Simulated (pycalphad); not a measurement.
Computed with pycalphad from the COST 507 light-alloy database (1999), at 1 atm. The data set is of 1999 and partly superseded. Diffusion is slow at the low end, where real alloys seldom reach equilibrium.

Molar enthalpy of Cu-23.72Al (at.%) in equilibrium (SER reference):

```json
[
 {"T (°C)": "1227", "H (kJ/mol)": "31.76", "phases": "liquid"},
 {"T (°C)": "1177", "H (kJ/mol)": "30.14", "phases": "liquid"},
 {"T (°C)": "1127", "H (kJ/mol)": "28.52", "phases": "liquid"},
 {"T (°C)": "1077", "H (kJ/mol)": "26.90", "phases": "liquid"},
 {"T (°C)": "1052", "H (kJ/mol)": "26.09", "phases": "liquid"},
 {"T (°C)": "1027", "H (kJ/mol)": "15.40", "phases": "bcc"},
 {"T (°C)": "1002", "H (kJ/mol)": "14.65", "phases": "bcc"},
 {"T (°C)": "977", "H (kJ/mol)": "13.89", "phases": "bcc"},
 {"T (°C)": "927", "H (kJ/mol)": "12.39", "phases": "bcc"},
 {"T (°C)": "877", "H (kJ/mol)": "10.90", "phases": "bcc"},
 {"T (°C)": "827", "H (kJ/mol)": "9.41", "phases": "bcc"},
 {"T (°C)": "777", "H (kJ/mol)": "7.93", "phases": "bcc"},
 {"T (°C)": "727", "H (kJ/mol)": "6.45", "phases": "bcc"},
 {"T (°C)": "677", "H (kJ/mol)": "4.97", "phases": "bcc"},
 {"T (°C)": "627", "H (kJ/mol)": "3.50", "phases": "bcc"},
 {"T (°C)": "577", "H (kJ/mol)": "1.77", "phases": "bcc + GAMMA_D83"},
 {"T (°C)": "527", "H (kJ/mol)": "-0.94", "phases": "fcc + GAMMA_D83"},
 {"T (°C)": "477", "H (kJ/mol)": "-2.51", "phases": "fcc + GAMMA_D83"},
 {"T (°C)": "427", "H (kJ/mol)": "-4.07", "phases": "fcc + GAMMA_D83"},
 {"T (°C)": "377", "H (kJ/mol)": "-5.61", "phases": "fcc + GAMMA_D83"},
 {"T (°C)": "327", "H (kJ/mol)": "-7.13", "phases": "fcc + GAMMA_D83"},
 {"T (°C)": "277", "H (kJ/mol)": "-8.64", "phases": "fcc + GAMMA_D83"},
 {"T (°C)": "227", "H (kJ/mol)": "-10.13", "phases": "GAMMA_D83 + fcc"}
]
```

Cooling from 1052 °C to 1027 °C, across the freezing range, releases 10.7 kJ/mol, or 195 J/g. The slope is 32 J/(mol K) in the liquid and 30 J/(mol K) just below the solidus, where it includes any heat of precipitation. Liquidus 1046 °C, solidus 1046 °C. Changes were sought between steps of 25 K, so a narrower field can be missed.

Database names, with the compositions (at.%) that they take in these runs: GAMMA_D83: Cu 69 Al 31.
